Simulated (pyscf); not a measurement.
Optimised with ωB97X-D3(BJ)/def2-SVP in PySCF.

**Question.** How much does it cost (ΔH, 298 K, ωB97M-D3(BJ)/def2-TZVP) to split H₂N–Zr(OH)(OH)–OH at its N–Zr bond into NH₂• + [HO–Zr(OH)–OH]•?

**Answer.** N–Zr to NH₂• + [HO–Zr(OH)–OH]•: 96.8 kcal/mol. The 7 functionals that were run give +93.1 (r²SCAN) to +100.5 kcal/mol (ωB97X-D3(BJ)). The radicals are drawn with the spin at the cut bond; how far it spreads was not checked. Other isomers of [HO–Zr(OH)–OH]• were not searched in full and may lie lower. Open-shell species with a d-block atom are single-reference here; other states, and whether the spin sits on metal or ligand, were not checked. Elements past Kr carry the def2 core potentials, without spin-orbit coupling.
